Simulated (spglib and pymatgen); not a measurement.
## Cr3GeN in P-42₁m

Space group P-42₁m (No. 113); a = 5.3310 Å, b = 5.3310 Å, c = 4.0102 Å, α = 90.00°, β = 90.00°, γ = 90.00°

| atom | site | symmetry | x | y | z |
|---|---|---|---|---|---|
| Cr | 4e | ..m | 0.2916 | 0.2084 | 0.0777 |
| Cr | 2b | -4.. | 0.5000 | 0.5000 | 0.5000 |
| Ge | 2c | 2.mm | 0.0000 | 0.5000 | 0.4455 |
| N | 2a | -4.. | 0.0000 | 0.0000 | 0.0000 |

In the conventional cell, repeated periodically, the Cr atom at (0.5000, 0.5000, 0.5000) of the first cell is removed; no atom relaxes.

Q: Which space group has the crystal after this change?

A: Tetragonal, point group -4 (order 4, from 8), Pearson symbol tP9. (No energy is implied.) Sites in one of the equivalent settings:

Space group P-4 (No. 81); a = b = 5.331 Å, c = 4.010 Å, α = β = γ = 90.00°

| atom | site | symmetry | x | y | z |
|---|---|---|---|---|---|
| Cr | 4h | 1 | 0.2916 | 0.2084 | 0.0777 |
| Cr | 1b | -4.. | 0.0000 | 0.0000 | 0.5000 |
| Ge | 2g | 2.. | 0.0000 | 0.5000 | 0.4455 |
| N | 1a | -4.. | 0.0000 | 0.0000 | 0.0000 |
| N | 1c | -4.. | 0.5000 | 0.5000 | 0.0000 |

The structure is the DFT-relaxed one (GGA, GGA+U or r2SCAN) of Materials Project entry mp-637918. By spglib and pymatgen, symprec 0.01 Å.
